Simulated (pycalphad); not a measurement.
All values are pycalphad results on the COST 507 light-alloy database (1999) (1 atm), not direct measurements. The database dates from 1999; later assessments differ in places, in temperatures and in the compounds included. Phase fractions are per mole of atoms.

Task: Give the equilibrium state of Al-1.913Ta (wt.%) at 617 °C.

Result: 
```
T = 890.00 K, P = 101325 Pa, N = 1 mol of atoms
G = -35633 J/mol, H = 16327 J/mol, S = 58.38 J/(mol K)  (SER reference)
chemical potentials (J/mol): Al -35281, Ta -156790
phase             fraction      x(Al)      x(Ta)
FCC_A1              0.9910     0.9993   0.000652
AL3M_D022           0.0090     0.7500     0.2500
```

Task: Give the equilibrium state of Al-1.913Ta (wt.%) at 857 °C.

Result: liquid, fraction 0.992, with 0.52 Ta wt.%; AL3M_D022, fraction 0.008, with 69.1 Ta wt.%.

Database names, with the compositions (at.%) that they take in these runs: AL3M_D022: Al 75 Ta 25. FCC_A1 is fcc.
